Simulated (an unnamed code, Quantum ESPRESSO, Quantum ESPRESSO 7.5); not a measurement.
# Band edges of Al2Se2, 1 layer under strain

Wanted: deformation of the bands of Al2Se2, 1 layer, driven from Python.

Program: Quantum ESPRESSO 7.5. Level of theory: plane-wave DFT, PBE, GBRV ultrasoft pseudopotentials (geometry by the unnamed code with PAW datasets; geometry under PBE). Results are calculated unless marked as measured.

## 1. Set-up

The cell holds 4 atoms: 2 Se and 2 Al. Cell: a = 3.806 Å, b = 3.806 Å, c = 19.540 Å, α = 90.0°, β = 90.0°, γ = 120.0°. It derives from Al2Se2. Vacuum lies along c.

## 2. Relaxation with the unnamed code

A relaxation in the unnamed code fixes the structure of this slab for the runs on it.

File input.yaml:

```yaml
crystal:
  lattice:
    - [3.8064, 0.0, 0.0]
    - [-1.9032, 3.296439097, 0.0]
    - [0.0, 0.0, 19.5404147519]
  atoms:
    - { symbol: Se, position: [0.3333333333, 0.6666666667, 0.3838198982] }
    - { symbol: Al, position: [0.0, 0.0, 0.4380770564] }
    - { symbol: Al, position: [0.0, 0.0, 0.5619229436] }
    - { symbol: Se, position: [0.3333333333, 0.6666666667, 0.6161801018] }
kpoints:
  mp_grid: { grid: [12, 12, 1] }
hamiltonian:
  xc: pbe
scf:
  occupations: { method: fermi_dirac, width: 0.05 }
  convergence: { dr2_threshold: 1.0e-08 }
efield:
  axis: 3
  dipole_correction: true
  ramp_position: 0.97
  ramp_width: 0.04
relax:
  f_tol: 0.01
  cell: { fix: [c, alpha, beta] }
output:
  write_potential: true
  write_density: true
  volumetric_format: npy
```

Command:

```console
$ dft run input.yaml --threads 2 --pin off --max-ram 4096MiB --backend cpu --events-out ev --progress --plain --runs-dir out
```

Numbers of over 12 decimals in the logs are rounded to 6 here.

Output:

```text
Warning: relax.cell: scf.convergence.dr2_threshold = 1e-8 eV is looser than the 4e-10 eV advised for a relaxation that steers and ends on the stress (1e-10 eV for each atom of the cell: 4). What an SCF threshold leaves in a stress goes as its square root, and in the free energy as the threshold itself, and one threshold admits the most on a small cell: [figures from the program's tests cut] Set scf.convergence.dr2_threshold to 4e-10 eV or tighter. The threshold is an SCF's pass mark: one that does not reach it within its budget of iterations ends unconverged, or closes short of it on a stop that the run arms, and scf.convergence.dr2_threshold's page says what that costs each kind of run
Engine: dft, x86_64-unknown-linux-gnu
Pseudopotentials: kind: paw
Pseudopotential: Se, paw, valence charge 16, recommended cutoff 420 eV (normal), Se.paw
Pseudopotential: Al, paw, valence charge 3, recommended cutoff 420 eV (normal), Al.paw
Functional definition: PBE
  parameter kappa = 0.804
  parameter beta = 0.066725
  exchange = pbe_x(kappa = kappa, mu = beta*pi^2/3)
  correlation = pbe_c(beta = beta)
Crystal: 4 atoms, lattice volume = 245.185 Å³
Basis set: ecut = 420 eV, 4793 PW (Γ), exchange–correlation on 54×54×270 points (8 copies of the dense FFT grid, shifted against one another)
Bands: 23, of which v1, the nominal top of the filled ones, is band 19 counted from 1 (18 counted from 0)
Symmetry: 6 space group operations
k-points: 19 of 144 (time reversal used)
Non-local potential: Se, projectors of the file, l = 0: 2, l = 1: 2, l = 2: 3, l = 3: 1
Non-local potential: Al, projectors of the file, l = 0: 2, l = 1: 2, l = 2: 1
PAW form: soft (Blöchl's): semilocal exchange-correlation on the pseudo side does not see the compensation charge
PAW one-centre angular grid: Se, 590 points (default); XC on 64 Gauss nodes
PAW one-centre angular grid: Al, 110 points (default); XC on 64 Gauss nodes
Initial density: superposition of atomic densities (neutral atoms: chi_scale 0, normalization atom), corrected by the library's trained network
Initial wavefunctions: pseudopotential atomic-orbital guess
Functional: x = pbe(κ = 0.804, μ = 0.219515), c = pbe(β = 0.066725)
SCF iter   1: F=—  HF=-12015.871126 eV  |F-HF|=—  |Δ(HF+E_count)|=         —  Δρ=1.35e-3  dr2=9.28e-3  ethr=1.77e-3  p=-0.000 e·Å  D=-1.46e-4 V/Å  ΔV_dip=0.00 eV  dr2_dipole=2.05e-8  V_vac-E_F(+/−)=4.73/4.73 eV  ⟨swp⟩=8.4  Hψ=2434  notcnv=0
efield: sawtooth ramp at fractional position 0.9700 (set: `efield.ramp_position`, or a place that a band, a saddle search or an elastic batch's reference lends), width 0.0400; the density the first Hamiltonian is built on has a dipole p = -0.000 e·Å; the dipole correction subtracts the counter field D = -1.46e-4 V/Å, which shifts the + side's vacuum level by +0.00 eV against the − side's; the planar-averaged density in the ramp window peaks in size at 1.2e-5 e/Å³
preconditioner: auto → Resta (q_TF=auto, 2.000 Å⁻¹)  ε∞=2.2  [insulator: Δε(μ)=1.673 eV  Ē_g=9.022 eV  σ=0.050 eV  W_gap=1.00  n_scr=30 (ndim 8)  ℏωp=10.1 eV  f_vac=0.587  D(μ)=0.00/eV (n_scr^D=0)  ε∞_Penn≈2.2  vacuum switching on, ρ_ref=5.9e-3 e/Å³]
SCF iter   2: F=—  HF=-12015.871131 eV  |F-HF|=—  |Δ(HF+E_count)|=   4.96e-6  Δρ=4.85e-4  dr2=6.49e-4  ethr=2.44e-5  p=-0.000 e·Å  D=-7.06e-5 V/Å  ΔV_dip=0.00 eV  dr2_dipole=1.67e-8  V_vac-E_F(+/−)=4.70/4.70 eV  ⟨swp⟩=2.2  Hψ=798  notcnv=0
SCF iter   3: F=—  HF=-12015.871396 eV  |F-HF|=—  |Δ(HF+E_count)|=   2.65e-4  Δρ=2.56e-4  dr2=1.57e-4  ethr=1.71e-6  p=-0.000 e·Å  D=-1.36e-5 V/Å  ΔV_dip=0.00 eV  dr2_dipole=5.97e-9  V_vac-E_F(+/−)=4.71/4.71 eV  ⟨swp⟩=2.0  Hψ=580  notcnv=0
SCF iter   4: F=—  HF=-12015.871561 eV  |F-HF|=—  |Δ(HF+E_count)|=   1.65e-4  Δρ=4.94e-5  dr2=1.51e-5  ethr=4.12e-7  p=-0.000 e·Å  D=-5.09e-5 V/Å  ΔV_dip=0.00 eV  dr2_dipole=5.83e-8  V_vac-E_F(+/−)=4.71/4.71 eV  ⟨swp⟩=2.0  Hψ=605  notcnv=0
SCF iter   5: F=—  HF=-12015.871481 eV  |F-HF|=—  |Δ(HF+E_count)|=   7.97e-5  Δρ=1.26e-5  dr2=7.04e-7  ethr=3.97e-8  p=0.000 e·Å  D=4.60e-5 V/Å  ΔV_dip=-0.00 eV  dr2_dipole=1.01e-7  V_vac-E_F(+/−)=4.71/4.71 eV  ⟨swp⟩=2.0  Hψ=572  notcnv=0
SCF iter   6: F=—  HF=-12015.871503 eV  |F-HF|=—  |Δ(HF+E_count)|=   2.14e-5  Δρ=7.43e-6  dr2=9.52e-7  ethr=1.85e-9  p=-0.000 e·Å  D=-1.20e-4 V/Å  ΔV_dip=0.00 eV  dr2_dipole=4.07e-7  V_vac-E_F(+/−)=4.71/4.71 eV  ⟨swp⟩=2.7  Hψ=835  notcnv=0
SCF iter   7: F=—  HF=-12015.871503 eV  |F-HF|=—  |Δ(HF+E_count)|=   1.62e-7  Δρ=1.47e-6  dr2=1.04e-8  ethr=1.85e-9  p=-0.000 e·Å  D=-2.37e-6 V/Å  ΔV_dip=0.00 eV  dr2_dipole=1.66e-9  V_vac-E_F(+/−)=4.71/4.71 eV  ⟨swp⟩=2.0  Hψ=528  notcnv=0
SCF iter   8: F=-12015.871503 eV  HF=-12015.871503 eV  |F-HF|=8.17e-10  |Δ(HF+E_count)|=   9.19e-9  Δρ=4.11e-7  dr2=5.56e-10  ethr=2.63e-11  p=-0.000 e·Å  D=-9.97e-6 V/Å  ΔV_dip=0.00 eV  dr2_dipole=2.45e-13  V_vac-E_F(+/−)=4.71/4.71 eV  ⟨swp⟩=8.2  Hψ=2652  notcnv=0
SCF 1 converged in 8 iterations: F = -12015.871503 eV  dr2 = 5.56e-10
  greatest PAW one-centre occupation: 1.000 electrons in one spin orbital (limit 2), on the Se atom at site 3 (counted from 0), in its partial waves of l = 2
relax step   1: F+E_penalty+E_count = -12015.87150252 eV  Δ(F+E_penalty+E_count) = +0.000e0 eV  max|allowed force component| = 7.041e-1 eV/Å  Δτ_max = 0.0000 Å  P = +1.400 GPa  Ω = 245.185 Å³  fix = [c, alpha, beta]  reactions: c +3.012 GPa  (8 SCF iters, accepted)
Crystal: 4 atoms, lattice volume = 240.706 Å³
Basis set: ecut = 420 eV, 4733 PW (Γ), exchange–correlation on 54×54×270 points (8 copies of the dense FFT grid, shifted against one another)
Initial density: handed on by an earlier stage of this run
Initial wavefunctions: those handed on with the density
iter 1 solved again at ethr=3.61e-4 eV; its pass at ethr=3.10e-3 eV (dr2=1.37e-1 eV) is discarded
SCF iter   1: F=—  HF=-12016.058952 eV  |F-HF|=—  |Δ(HF+E_count)|=         —  Δρ=5.62e-3  dr2=1.39e-1  ethr=3.61e-4  p=0.000 e·Å  D=2.70e-6 V/Å  ΔV_dip=-0.00 eV  dr2_dipole=5.24e-10  V_vac-E_F(+/−)=4.75/4.75 eV  ⟨swp⟩=1.1  Hψ=2895  notcnv=0
efield: sawtooth ramp at fractional position 0.9700 (set: `efield.ramp_position`, or a place that a band, a saddle search or an elastic batch's reference lends), width 0.0400; the density the first Hamiltonian is built on has a dipole p = 0.000 e·Å; the dipole correction subtracts the counter field D = 2.70e-6 V/Å, which shifts the + side's vacuum level by -0.00 eV against the − side's; the planar-averaged density in the ramp window peaks in size at 1.6e-6 e/Å³
[...]
SCF iter   5: F=—  HF=-12016.037390 eV  |F-HF|=—  |Δ(HF+E_count)|=   2.05e-5  Δρ=5.92e-6  dr2=1.21e-7  ethr=5.03e-9  p=-0.000 e·Å  D=-4.57e-6 V/Å  ΔV_dip=0.00 eV  dr2_dipole=2.35e-9  V_vac-E_F(+/−)=4.79/4.79 eV  ⟨swp⟩=3.0  Hψ=798  notcnv=0
SCF iter   6: F=—  HF=-12016.037390 eV  |F-HF|=—  |Δ(HF+E_count)|=   5.34e-8  Δρ=2.03e-6  dr2=1.59e-8  ethr=3.17e-10  p=0.000 e·Å  D=1.25e-5 V/Å  ΔV_dip=-0.00 eV  dr2_dipole=3.41e-9  V_vac-E_F(+/−)=4.79/4.79 eV  ⟨swp⟩=2.0  Hψ=798  notcnv=0
SCF iter   7: F=—  HF=-12016.037390 eV  |F-HF|=—  |Δ(HF+E_count)|=   2.19e-8  Δρ=1.36e-6  dr2=3.13e-8  ethr=2.63e-11  p=-0.000 e·Å  D=-1.61e-5 V/Å  ΔV_dip=0.00 eV  dr2_dipole=1.47e-8  V_vac-E_F(+/−)=4.79/4.79 eV  ⟨swp⟩=8.9  Hψ=2658  notcnv=0
SCF iter   8: F=-12016.037390 eV  HF=-12016.037390 eV  |F-HF|=4.55e-11  |Δ(HF+E_count)|=   4.58e-9  Δρ=2.39e-7  dr2=1.34e-10  ethr=2.63e-11  p=0.000 e·Å  D=3.56e-6 V/Å  ΔV_dip=-0.00 eV  dr2_dipole=5.07e-12  V_vac-E_F(+/−)=4.79/4.79 eV  ⟨swp⟩=6.8  Hψ=2662  notcnv=0
SCF 3 converged in 8 iterations: F = -12016.037390 eV  dr2 = 1.34e-10
relax step   3: F+E_penalty+E_count = -12016.03739041 eV  Δ(F+E_penalty+E_count) = -4.868e-3 eV  max|allowed force component| = 4.160e-2 eV/Å  Δτ_max = 0.0118 Å  P = -0.005 GPa  Ω = 241.660 Å³  energy of the carried Pulay correction = +2.043e-4 eV  fix = [c, alpha, beta]  reactions: c +0.076 GPa  (8 SCF iters, accepted)
[...]
relax step   4: F+E_penalty+E_count = -12016.03764055 eV  Δ(F+E_penalty+E_count) = -2.501e-4 eV  max|allowed force component| = 5.642e-3 eV/Å  Δτ_max = 0.0045 Å  P = -0.005 GPa  Ω = 241.290 Å³  energy of the carried Pulay correction = +2.259e-4 eV  fix = [c, alpha, beta]  reactions: c +0.012 GPa  (5 SCF iters, accepted)
Initial wavefunctions: pseudopotential atomic-orbital guess (no wavefunctions were taken with the density)
iter 1 solved again at ethr=2.88e-7 eV; its pass at ethr=3.10e-3 eV (dr2=1.09e-4 eV) is discarded
SCF iter   1: F=—  HF=-12016.037340 eV  |F-HF|=—  |Δ(HF+E_count)|=         —  Δρ=5.73e-6  dr2=2.35e-8  ethr=2.88e-7  p=0.000 e·Å  D=4.34e-6 V/Å  ΔV_dip=-0.00 eV  dr2_dipole=2.97e-10  V_vac-E_F(+/−)=4.79/4.79 eV  ⟨swp⟩=4.1  Hψ=3618  notcnv=0
efield: sawtooth ramp at fractional position 0.9700 (set: `efield.ramp_position`, or a place that a band, a saddle search or an elastic batch's reference lends), width 0.0400; the density the first Hamiltonian is built on has a dipole p = 0.000 e·Å; the dipole correction subtracts the counter field D = 4.34e-6 V/Å, which shifts the + side's vacuum level by -0.00 eV against the − side's; the planar-averaged density in the ramp window peaks in size at 1.8e-6 e/Å³
eigensolver tolerance schedule: the retry pair's looser diagonalisation over-reported the residual by 4647.13 of it (diagonalisation noise at 0.76 of the residual, at the tolerance the schedule requests for it); recorded, not acted on — ethr = c·dr2/N_el stays at c = 1.0e-1
preconditioner: auto → Resta (q_TF=auto, 2.005 Å⁻¹)  ε∞=2.3  [insulator: Δε(μ)=2.018 eV  Ē_g=8.837 eV  σ=0.050 eV  W_gap=1.00  n_scr=30 (ndim 8)  ℏωp=10.1 eV  f_vac=0.568  D(μ)=0.00/eV (n_scr^D=0)  ε∞_Penn≈2.3  vacuum switching on, ρ_ref=5.7e-3 e/Å³]
SCF iter   2: F=—  HF=-12016.037437 eV  |F-HF|=—  |Δ(HF+E_count)|=   9.62e-5  Δρ=3.02e-6  dr2=1.19e-8  ethr=6.19e-11  p=-0.000 e·Å  D=-3.36e-7 V/Å  ΔV_dip=0.00 eV  dr2_dipole=1.18e-10  V_vac-E_F(+/−)=4.79/4.79 eV  ⟨swp⟩=3.8  Hψ=999  notcnv=0
SCF iter   3: F=-12016.037437 eV  HF=-12016.037437 eV  |F-HF|=7.83e-9  |Δ(HF+E_count)|=   2.77e-8  Δρ=1.46e-6  dr2=1.95e-9  ethr=2.63e-11  p=0.000 e·Å  D=2.85e-6 V/Å  ΔV_dip=-0.00 eV  dr2_dipole=7.95e-11  V_vac-E_F(+/−)=4.79/4.79 eV  ⟨swp⟩=11.7  Hψ=2971  notcnv=0
SCF 5 converged in 3 iterations: F = -12016.037437 eV  dr2 = 1.95e-9
relax step   5: F+E_penalty+E_count = -12016.03743654 eV  Δ(F+E_penalty+E_count) = +2.040e-4 eV  max|allowed force component| = 5.628e-3 eV/Å  Δτ_max = 0.0000 Å  P = -0.006 GPa  Ω = 241.290 Å³  fix = [c, alpha, beta]  reactions: c +0.012 GPa  stress off target by 1.51e-2 GPa on what of the cell is left free  SCF on the basis re-selected at this cell (its energy is not comparable with the rows above)  (3 SCF iters)
basis re-selected at this cell: Δ(F+E_penalty+E_count) = +2.040e-4 eV, ΔP = -0.001 GPa vs the last step (what re-selecting the basis moved, of the pressure what is left beyond the Pulay correction that the steps carried, after the strain that the cell walked since its last selection, with what the two solves' SCF thresholds leave and, on support functions, any second-order correction that the steps lacked; it is no m [...]
WARN: The output density's exchange-correlation potential varies sharply where the density is thin. Do not read a vacuum level from v_tot or v_xc, or from such a field of the output density. On a cell that repeats whose density bears no net charge and no dipole along the vacuum's axis use v_es (v_loc + v_h of the components); under efield.dipole_correction with no amplitude use v_es + v_field, which holds any externa [...]
SCF converged after 3 iterations
Free energy (F): -12016.037437 eV
Harris-Foulkes:  -12016.037437 eV  (|F-HF|=7.83e-9)
Internal energy: -12016.037437 eV  (E = F + TS)
E sigma→0 (E₀):  -12016.037437 eV
Fermi energy:    -0.241033 eV
Dipole field:    D = -0.000008 V/Å  (p = -0.000011 e·Å, saw-weighted, corrected)
Work function:   Φ+ = 4.7861 eV   Φ− = 4.7859 eV
Levels:          The Fermi level and band energies are counted from a zero that moves with the ramp; work functions are not
--- Per-component energies (eV) ---
  E_band       = -1070.318892
  E_kinetic    = 281.250113
  E_local      = -17650.610900  (includes V_loc(G=0)·N_el)
  E_nonlocal   = -1171.267819
  E_hartree    = 8645.870400
  E_xc         = -286.984387
  E_vxc        = -252.973834  (∫ρ·V_xc dr)
  E_paw        = -4756.775742  (= ΣΔE_a)
  E_vpaw       = 431.541737  (= ΣTr[D̂ρ^β])
  E_aug_tail   = -0.001193  (compensation charges beyond the density's cutoff)
  E_efield     = 0.000000  (sawtooth field / dipole correction)
  E_vefield    = 0.000060  (∫n·V_field dr)
  E_ewald      = 2922.482092
  E_smearing   = -0.000000  (= −TS)
  E_closure    = 0.000000  (closes the sum)
  Σ components = -12016.037437   (vs F -12016.037437, Δ=0.00e0)
--- Forces (eV/Å), atoms counted from 1 ---
  atom   1  Se    -0.00000000    -0.00000000    -0.00074571
  atom   2  Al     0.00000000     0.00000000    -0.00562700
  atom   3  Al     0.00000000     0.00000000     0.00562000
  atom   4  Se    -0.00000000    -0.00000000     0.00075600
  max |Σ_I F_I| component: 3.29e-6 eV/Å
--- Stress (GPa, compression-positive) ---
       -0.015091       0.000000       0.000000
       -0.000000      -0.015091       0.000000
        0.000000       0.000000       0.011988
  P = ⅓ Tr σ = -0.0061 GPa (-0.061 kbar)
--- Band table (eV; the first three rows and the last of 19) ---
  k-point 0: bands = [... 15 lower, -2.1018, -2.0337, -2.0337, -1.4457, 1.4604, 2.1550, 3.7002, 3.7002]
  k-point 1: bands = [... 15 lower, -2.5044, -2.2007, -2.1259, -1.3601, 1.8949, 2.5466, 3.3647, 3.8277]
  k-point 2: bands = [... 15 lower, -3.3152, -2.4465, -2.3571, -1.2968, 2.3174, 2.4856, 3.7050, 4.0267]
  k-point 18: bands = [... 15 lower, -4.8947, -3.3833, -2.7481, -2.2561, 0.8132, 2.9026, 2.9534, 4.0139]
--- Relaxed structure (4 steps of the walk, 4 accepted, 1 SCFs on fresh bases) ---
  F+E_penalty+E_count = -12016.03743654 eV   max|allowed force component| = 5.628e-3 eV/Å   (the final SCF, on the basis selected at the relaxed cell)
  cell:  # Å, volume = 241.2897 Å³
    - [3.776045, -1.1233563726748728e-18, 0]
    - [-1.888023, 3.270151, 0]
    - [0, 0, 19.5404147519]
  atoms:
    - { symbol: Se, position: [0.333333, 0.666667, 0.374225] }
    - { symbol: Al, position: [-8.048052815518261e-19, -2.775557561562892e-17, 0.433841] }
    - { symbol: Al, position: [8.048029955784106e-19, -2.775557561562892e-17, 0.566159] }
    - { symbol: Se, position: [0.333333, 0.666667, 0.625775] }
```

It took 13 s on 2 threads of Intel Xeon Platinum 8559C (Emerald Rapids), shared host; peak memory 0.54 GiB; 25 s of CPU time.

Step by step:

| step | energy less that of the first step (eV) | largest force component (eV/Å) | pressure (GPa) | volume (Å³) |
| --- | --- | --- | --- | --- |
| 1 | 0.0000 | 0.7041 | 1.40 | 245.18 |
| 2 | -0.1610 | 0.3120 | -0.06 | 240.71 |
| 3 | -0.1659 | 0.0416 | -0.01 | 241.66 |
| 4 | -0.1661 | 0.0056 | 0.00 | 241.29 |
| 5* | -0.1659 | 0.0056 | -0.01 | 241.29 |

Relaxation steps marked * repeat the geometry before them on a plane-wave basis chosen anew for their cell, so energy and pressure can jump there.

Forces are held to the 6 operations that the run works with; a distortion that breaks them can't arise in this run.

| cell as run | before | after | change |
| --- | --- | --- | --- |
| a (Å) | 3.806 | 3.776 | -0.8 % |
| b (Å) | 3.806 | 3.776 | -0.8 % |

The atoms that moved most (Å, along periodic axes as changes of fractional coordinates times the final cell, across vacuum about the mean position):

```
atom     dx     dy      dz  length
 Se4  0.000  0.000   0.187   0.187
 Se1  0.000  0.000  -0.187   0.187
 Al2  0.000  0.000  -0.083   0.083
 Al3  0.000  0.000   0.083   0.083
```

The relaxed structure:

```xyz
4
Lattice="3.7760 0.0000 0.0000 -1.8880 3.2702 0.0000 0.0000 0.0000 19.5404" Properties=species:S:1:pos:R:3
Se    0.0000    2.1801    7.3125
Al    0.0000    0.0000    8.4774
Al    0.0000    0.0000   11.0630
Se    0.0000    2.1801   12.2279
```

This step gave:

| Quantity | Value |
| --- | --- |
| free energy | -12016.0374 eV |
| Fermi energy | -0.2410 eV |
| gap by band count | 2.018 eV |
| symmetry operations | 6 |
| dipole along the normal | -1.08e-5 e·Å |
| vacuum level at the upper face over a Fermi level inside the gap | 4.786 eV |
| vacuum level at the lower face over a Fermi level inside the gap | 4.786 eV |

(Continued in part 2 of 2.)

[Logs are printed without paths, hosts, clocks, repeated set-up lines and the standing remarks that a program may print on its own settings, such as how far it seeks lower states.]

[Hosts, paths, dates, database ids (printed as entryN), source tags and the programs' standing remarks are cut or masked in the printed files.]

[Maps of the electrostatic potential energy from the unnamed code leave out the sawtooth potential of an applied field or a dipole correction, so their vacuum need not be flat; planar profiles and work functions include it.]
